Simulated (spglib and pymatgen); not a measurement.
**Er₂Al₄CoGe₂ structure problem**

Er2Al4CoGe2: tetragonal, a = 4.1103 Å, b = 4.1103 Å, c = 19.4232 Å, α = 90.00°, β = 90.00°, γ = 90.00°.

Give the spacings of the planes (-2 1 3) and (231) and the angle between them.

d(-2 1 3) = 1.768 Å, d(231) = 1.138 Å, angle between normals 95.9°; both lie in the zone [-1 1 -1].

Give the spacings of the planes (0 -2 3) and (201) and the angle between them.

d(0 -2 3) = 1.959 Å, d(201) = 2.044 Å, angle between normals 88.2°; both lie in the zone [-1 3 2].

Compute d for (3 -1 -1) and (-1 3 -1) and their interplanar angle.

d(3 -1 -1) = 1.297 Å, d(-1 3 -1) = 1.297 Å, angle between normals 126.4°; both lie in the zone [112].

The structure is the DFT-relaxed one (GGA, GGA+U or r2SCAN) of Materials Project entry mp-1205974. Analysis: spglib and pymatgen, 0.01 Å.
